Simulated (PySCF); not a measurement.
Computed IR spectrum (relative IR intensity) of a molecule C₃H₅NO. Geometry: PBE-D3(BJ)/def2-SVP. The values are those of a single conformer. The numbers are results of PBE-D3(BJ)/def2-SVP (PySCF), not measurements. Harmonic, unscaled wavenumbers; measured fundamentals usually lie a few per cent lower.

ν (cm⁻¹): 109 (w), 158 (w), 321 (vs), 391 (m), 761 (vw), 990 (w), 1015 (m), 1085 (vs), 1231 (vw), 1258 (w), 1350 (w), 1359 (m), 1388 (w), 2296 (w), 2934 (m), 2975 (w), 3027 (vw), 3043 (w), 3704 (m) (against the strongest line: vs over 80 %, s over 45 %, m over 15 %, w over 4 %, vw less)

Pick the molecule that these values belong to.
(A) N#CCCO
(B) CC1=NCO1
(C) C/C=N\C=O
(D) C1=NCCO1

A, N#CCCO
